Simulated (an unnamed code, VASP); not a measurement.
# Zr2AlHN2O2F (F-AlN-H chair under Zr2NO2 MXene, AA) in two plane-wave programs, part 2 of 2

One calculation is typed for both programs; each brings its own data sets. How far apart do they land? Of the first pair: The structure shown is the start of the unnamed-code relaxation below; VASP solves that cell, so the two are compared at the walk's first step.

VASP 6.6.1 and the unnamed code.

So far: Starting point; the unnamed code: relaxation, PBE with D3(BJ); VASP: single point, PBE with D3(BJ), start cell, pair 1.

## Step 3: VASP: single point, PBE with D3(BJ), start cell, pair 1 (continued)

Level of this step: PBE with D3(BJ); plane waves and PAW (H, N, Al, F, O, Zr_sv) (VASP).

Numbers of over 12 decimals in the logs are rounded to 6 here.

From OUTCAR (step 3):

```text
ion  position               nearest neighbor table
   1  0.667  0.333  0.194-   2 1.02
   2  0.667  0.333  0.216-   1 1.02   4 1.95   4 1.95   4 1.95
   3  0.000  0.000  0.383-   8 2.24   8 2.24   8 2.24   9 2.24   9 2.24   9 2.24
   4  0.333  0.667  0.230-   5 1.78   2 1.95   2 1.95   2 1.95
   5  0.333  0.667  0.269-   4 1.78
   6  0.333  0.667  0.329-   8 2.22   8 2.22   8 2.22
   7  0.667  0.333  0.437-   9 2.22   9 2.22   9 2.22
   8  0.667  0.333  0.356-   6 2.22   6 2.22   6 2.22   3 2.24   3 2.24   3 2.24   9 3.14   9 3.14
                             9 3.14
   9  0.333  0.667  0.411-   7 2.22   7 2.22   7 2.22   3 2.24   3 2.24   3 2.24   8 3.14   8 3.14
                             8 3.14

  LATTYP: Found a hexagonal cell.
 ALAT       =     3.1927500000
 C/A-ratio  =    14.5107524861

 Subroutine GETGRP returns: Found  6 space group operations
 (whereof  6 operations were pure point group operations)

The static configuration has the point symmetry C_3v.

 Found     19 irreducible k-points:

   k-points           NKPTS =     19   k-points in BZ     NKDIM =     19   number of bands    NBANDS=     37

   dimension x,y,z NGX =    24 NGY =   24 NGZ =  350
   dimension x,y,z NGXF=    48 NGYF=   48 NGZF=  700

   ENCUT  =  520.0 eV  38.22 Ry    6.18 a.u.   5.94  5.94 86.14*2*pi/ulx,y,z

   NELECT =      57.0000    total number of electrons

 k-points in reciprocal lattice and weights: Automatic mesh
   0.00000000  0.00000000  0.00000000       0.007
   0.08333333  0.00000000  0.00000000       0.042
   0.16666667  0.00000000  0.00000000       0.042
   0.25000000 -0.00000000  0.00000000       0.042
   0.33333333 -0.00000000  0.00000000       0.042
   0.41666667  0.00000000  0.00000000       0.042
   0.50000000 -0.00000000  0.00000000       0.021
   0.08333333  0.08333333  0.00000000       0.042
   0.16666667  0.08333333  0.00000000       0.083
[...]
0.33333333  0.25000000  0.00000000       0.083
   0.33333333  0.33333333  0.00000000       0.014

 dipolmoment           0.000000      0.000000      0.260552 electrons x Angstroem

 average (electrostatic) potential at core
       1 -42.8514       2 -71.6853       3 -71.1689       4 -82.7220       5 -80.1193
       6 -76.4939       7 -76.5849       8 -85.7107       9 -85.7577

 E-fermi :  -1.5990

 k-point     1 :       0.0000    0.0000    0.0000
  band No.  band energies     occupation
    ...
     25      -4.2744      2.00000
     26      -3.9336      2.00000
     27      -3.6881      2.00000
     28      -3.6881      2.00000
     29      -1.7453      1.89818
     30      -0.9012      0.00000
     31      -0.9012      0.00000
     32      -0.5136      0.00000
     33      -0.2717      0.00000
     34       0.2392      0.00000
    ...

 k-point     2 :       0.0833    0.0000    0.0000
  band No.  band energies     occupation
    ...
     25      -4.2860      2.00000
     26      -4.0358      2.00000
     27      -3.8202      2.00000
     28      -3.7308      2.00000
     29      -1.5562      0.59621
     30      -1.0409      0.00003
     31      -0.6946      0.00000
     32      -0.4548      0.00000
     33      -0.1017      0.00000
     34       0.3992      0.00000
    ...

 k-point     3 :       0.1667    0.0000    0.0000
  band No.  band energies     occupation
    ...
     24      -4.6513      2.00000
     25      -4.5783      2.00000
     26      -4.3197      2.00000
     27      -4.0462      2.00000
     28      -3.6584      2.00000
     29      -1.4956      0.22436
     30      -1.0981      0.00009
     31      -0.2043      0.00000
     32      -0.1412      0.00000
     33       0.3498      0.00000
    ...

 Edisp (eV)   -1.53034

  Total      -0.73836    -0.73836    -8.37112     0.00000    -0.00000     0.00000
  in kB      -2.89244    -2.89244   -32.79282     0.00000    -0.00000     0.00000
  external pressure =      -12.86 kB  Pullay stress =        0.00 kB

  energy-cutoff  :      520.00
  volume of cell :      408.99
      direct lattice vectors                 reciprocal lattice vectors
     3.192750000  0.000000000  0.000000000     0.313209616  0.180831630  0.000000000
    -1.596375000  2.765003000  0.000000000     0.000000000  0.361663260  0.000000000
     0.000000000  0.000000000 46.329205000     0.000000000  0.000000000  0.021584657

 POSITION                                       TOTAL-FORCE (eV/Angst)
 -----------------------------------------------------------------------------------
      1.59637      0.92167      9.00000         0.000000     -0.000000     -0.390119
      1.59637      0.92167     10.02000         0.000000     -0.000000      0.535382
      0.00000      0.00000     17.75230         0.000000     -0.000000      0.051294
      0.00000      1.84333     10.66000         0.000000     -0.000000      2.872899
      0.00000      1.84333     12.44000         0.000000     -0.000000     -3.048035
      0.00000      1.84333     15.24000        -0.000000      0.000000      3.397251
      1.59637      0.92167     20.26460         0.000000     -0.000000     -3.100648
      1.59637      0.92167     16.48276        -0.000000      0.000000     -5.278235
      0.00000      1.84333     19.02184        -0.000000      0.000000      4.960211
 -----------------------------------------------------------------------------------
    total drift:                               -0.000000      0.000337     -0.000346

  FREE ENERGIE OF THE ION-ELECTRON SYSTEM (eV)
  ---------------------------------------------------
  free  energy   TOTEN  =       -71.9002406533 eV

  energy  without entropy=      -71.8849775254  energy(sigma->0) =      -71.89260909

 vacuum level on the upper side and lower side of the slab         5.423         0.083

 total charge
# of ion       s       p       d       tot
------------------------------------------
    1        0.640   0.085   0.000   0.725
    2        1.224   2.649   0.000   3.873
    3        1.254   2.527   0.000   3.781
    4        0.348   0.387   0.000   0.735
    5        1.743   4.318   0.000   6.061
    6        1.580   3.351   0.000   4.930
    7        1.577   3.362   0.000   4.938
    8        2.174   6.049   1.564   9.786
    9        2.174   6.049   1.567   9.789
--------------------------------------------------
tot         12.712  28.775   3.130  44.618

[... 3 further parts left out ...]
```

## Step 4: Comparison

Known differences besides the potentials themselves: the unnamed code cuts the interaction across the vacuum, VASP repeats the sheet with a dipole correction (LDIPOL); the unnamed code takes its cutoff from its data sets, VASP runs at 520 eV. Total energies have different zeros and are not compared.

Forces (eV/Å; atoms numbered as in POSCAR):

```tsv
atom	unnamed code x, y, z	VASP x, y, z
H1	0.000, 0.000, -0.373	0.000, 0.000, -0.390
N2	0.000, 0.000, 0.520	0.000, 0.000, 0.535
N3	0.000, 0.000, 0.050	0.000, 0.000, 0.051
Al4	0.000, 0.000, 2.950	0.000, 0.000, 2.873
F5	0.000, 0.000, -3.125	0.000, 0.000, -3.048
O6	0.000, 0.000, 3.420	0.000, 0.000, 3.397
O7	0.000, 0.000, -3.128	0.000, 0.000, -3.101
Zr8	0.000, 0.000, -5.271	0.000, 0.000, -5.278
Zr9	0.000, 0.000, 4.957	0.000, 0.000, 4.960
```

The forces differ by 23 meV/Å r.m.s., which is 1.2 % of the r.m.s. force of 1.842 eV/Å (both taken over all components). Where the cell holds vacuum, a pressure given here is an average over it and none of the material.

## Step 5: unnamed code: relaxation, PBE with D3(BJ)

This run makes the geometry at which the two programs are then compared.

The structure compared here is the end of the unnamed-code relaxation.

This is the run of step 2 again, met here at its other cell.

## Step 6: VASP: single point, PBE with D3(BJ), relaxed cell, pair 2

The same cell, functional, mesh and smearing now go to VASP, with its own data sets.

File INCAR:

```
SYSTEM = Zr2AlHN2O2F
PREC = Accurate
ENCUT = 520
EDIFF = 1E-06
NELM = 120
ISMEAR = -1
SIGMA = 0.05
LREAL = .FALSE.
ALGO = Normal
GGA = PE
IVDW = 12
NBANDS = 37
LASPH = .TRUE.
LORBIT = 11
LWAVE = .FALSE.
LCHARG = .FALSE.
ISIF = 2
LDIPOL = .TRUE.
IDIPOL = 3
DIPOL = 0.5 0.5 0.314
LVHAR = .TRUE.
GGA_COMPAT = .FALSE.
NELMDL = -8
KPAR = 2
```

File POSCAR:

```
Zr2AlHN2O2F
1.0
    3.2241202200      0.0000000000      0.0000000000
   -1.6120601100      2.7921700154      0.0000000000
    0.0000000000      0.0000000000     46.3292052813
H N Al F O Zr
1 2 1 1 2 2
Direct
    0.6666666667      0.3333333333      0.1978792733
    0.6666666667      0.3333333333      0.2201241031
    0.0000000000      0.0000000000      0.3808896770
    0.3333333333      0.6666666667      0.2332272094
    0.3333333333      0.6666666667      0.2688294332
    0.3333333333      0.6666666667      0.3309587563
    0.6666666667      0.3333333333      0.4315192137
    0.6666666667      0.3333333333      0.3514460595
    0.3333333333      0.6666666667      0.4101586878
```

File KPOINTS:

```
Automatic mesh
0
Gamma
12 12 1
0 0 0
```

The projector-augmented-wave data sets are H, N, Al, F, O and Zr_sv (PBE family, release 64).

Launch:

```bash
$ mpirun -np 2 vasp_std
```

Log:

```text
[... set-up lines as in an earlier step ...]
 entering main loop
       N       E                     dE             d eps       ncg     rms          rms(c)
DAV:   1     0.600481424951E+03    0.60048E+03   -0.25841E+04  1646   0.123E+03
DAV:   2    -0.254048913179E+01   -0.60302E+03   -0.59185E+03  2004   0.341E+02
DAV:   3    -0.802952746741E+02   -0.77755E+02   -0.77085E+02  1898   0.122E+02
DAV:   4    -0.843019624351E+02   -0.40067E+01   -0.39979E+01  2380   0.273E+01
[...]
DAV:  29    -0.716535262670E+02   -0.58438E-05   -0.45084E-07  1092   0.352E-03    0.507E-04
DAV:  30    -0.716535298561E+02   -0.35891E-05   -0.39515E-07  1067   0.194E-03    0.599E-04
DAV:  31    -0.716535304842E+02   -0.62800E-06   -0.60409E-08  1120   0.109E-03
   1 F= -.73174853E+02 E0= -.73164778E+02  d E =-.201510E-01
```

Parts of OUTCAR (step 6):

```text
 Edisp (eV)   -1.52132

  Total       0.05800     0.05800     0.26296     0.00000    -0.00000     0.00000
  in kB       0.22282     0.22282     1.01017     0.00000    -0.00000     0.00000
  external pressure =        0.49 kB  Pullay stress =        0.00 kB

 POSITION                                       TOTAL-FORCE (eV/Angst)
 -----------------------------------------------------------------------------------
      1.61206      0.93072      9.16759         0.000000      0.000000     -0.020219
      1.61206      0.93072     10.19817         0.000000     -0.000000      0.008570
      0.00000      0.00000     17.64632         0.000000      0.000000      0.001231
     -0.00000      1.86145     10.80523        -0.000000      0.000000     -0.140464
     -0.00000      1.86145     12.45465         0.000000      0.000000      0.152887
     -0.00000      1.86145     15.33306        -0.000000      0.000000     -0.019562
      1.61206      0.93072     19.99194         0.000000     -0.000000      0.027528
      1.61206      0.93072     16.28222         0.000000     -0.000000     -0.008876
     -0.00000      1.86145     19.00233        -0.000000      0.000000     -0.001096
 -----------------------------------------------------------------------------------
    total drift:                                0.000000      0.000000      0.000261

  FREE ENERGIE OF THE ION-ELECTRON SYSTEM (eV)
  ---------------------------------------------------
  free  energy   TOTEN  =       -73.1748531382 eV

  energy  without entropy=      -73.1547021271  energy(sigma->0) =      -73.16477763

[... 1 part as in an earlier step ...]

[... 2 further parts left out ...]
[key lines of the parts left out:]
E-fermi :  -0.6920
```

## Step 7: Comparison

Forces (eV/Å; atoms numbered as in POSCAR):

```tsv
atom	unnamed code x, y, z	VASP x, y, z
H1	0.000, 0.000, 0.000	0.000, 0.000, -0.020
N2	0.000, 0.000, 0.000	0.000, 0.000, 0.009
N3	0.000, 0.000, 0.000	0.000, 0.000, 0.001
Al4	0.000, 0.000, 0.001	0.000, 0.000, -0.140
F5	0.000, 0.000, -0.001	0.000, 0.000, 0.153
O6	0.000, 0.000, 0.000	0.000, 0.000, -0.020
O7	0.000, 0.000, 0.000	0.000, 0.000, 0.028
Zr8	0.000, 0.000, -0.001	0.000, 0.000, -0.009
Zr9	0.000, 0.000, 0.000	0.000, 0.000, -0.001
```

The forces differ by 41 meV/Å r.m.s., where the r.m.s. force is 0.000 eV/Å in the unnamed code and 0.041 eV/Å in VASP: the atoms lie near their places of rest in the unnamed code, so a percentage would say little (all taken over all components). Where the cell holds vacuum, a pressure given here is an average over it and none of the material.

## Step 8: Outcome

* r.m.s. force difference (single point, PBE with D3(BJ), start cell, pair 1): 1.2 % of the r.m.s. force
* r.m.s. force difference (single point, PBE with D3(BJ), relaxed cell, pair 2): 41 meV/Å

In words: The r.m.s. force difference is 41 meV/Å (single point, PBE with D3(BJ), relaxed cell, pair 2), beyond the 12 meV/Å picked in this series as the mark of a large difference. What causes the difference of the single point, PBE with D3(BJ), relaxed cell, pair 2 pair stays open here. How closely two codes agree says nothing of how well the functional describes the real material.

[Lines on the potential files, build, host, timing and source positions are cut from VASP's logs without a mark.]

[Logs are printed without paths, hosts, clocks, repeated set-up lines and the standing remarks that a program may print on its own settings, such as how far it seeks lower states.]

[Hosts, paths, dates, database ids (printed as entryN), source tags and the programs' standing remarks are cut or masked in the printed files.]

[VASP runs that did not converge can be left out without a line of their own.]
